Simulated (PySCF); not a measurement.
Gas-phase reaction: 2 SiF3NH2 → SiHF2 + HSiNH2 + 2 F2 + N

Computed with PySCF (xtb for GFN2) and rigid-rotor harmonic-oscillator thermochemistry at 1 bar. † marks an energy on the PBE0/def2-TZVP geometry and frequencies; other levels use their own. MP2 and CCSD(T) freeze the core. Open shells (unrestricted): SiHF2 (multiplicity 2), N (multiplicity 4); the rest are closed-shell singlets. GFN2 has no spin-polarisation term. SiF3NH2, SiHF2, HSiNH2: computed as isolated molecules; such fragments, hydroxides, amides, oligomers or adducts are transient or little studied in the gas. MP2 isn't extrapolated to the basis-set limit; its ΔH°(298 K) is 2521.7 kJ in def2-SVP and 2679.0 kJ in def2-TZVPP. CCSD(T) isn't extrapolated to the basis-set limit; its ΔH°(298 K) is 2400.1 kJ in def2-SVP and 2561.7 kJ in def2-TZVPP. The harmonic model lacks anharmonicity and excited electronic states, which grow with temperature; levels with a mode under 35 cm⁻¹ are left out. Internal rotation in SiF3NH2, HSiNH2 is treated as a harmonic vibration of one conformer, which makes the entropy rough.

ΔH° and ΔS° at 298 K: CCSD(T)/def2-SVP† 2400 kJ, 421 J/K; GFN2-xTB 2585 kJ, 413 J/K; HF/def2-TZVP† 2422 kJ, 421 J/K; MP2/def2-TZVPP† 2679 kJ, 421 J/K; PBE/def2-TZVP† 2492 kJ, 421 J/K.

Q: With the heat capacities included, give log10 K (1 bar) at 600, 1000, 1800, 2000, 2500 K from CCSD(T)/def2-SVP†, GFN2-xTB, HF/def2-TZVP†, MP2/def2-TZVPP†, PBE/def2-TZVP†.

A: 
| T (K) | CCSD(T)/def2-SVP† | GFN2-xTB | HF/def2-TZVP† | MP2/def2-TZVPP† | PBE/def2-TZVP† |
|---|---|---|---|---|---|
| 600 | -187.0 | -203.5 | -189.0 | -211.3 | -195.0 |
| 1000 | -103.7 | -113.6 | -104.9 | -118.3 | -108.5 |
| 1800 | -48.4 | -53.9 | -49.0 | -56.5 | -51.0 |
| 2000 | -41.5 | -46.5 | -42.1 | -48.8 | -43.9 |
| 2500 | -29.1 | -33.2 | -29.6 | -35.0 | -31.1 |
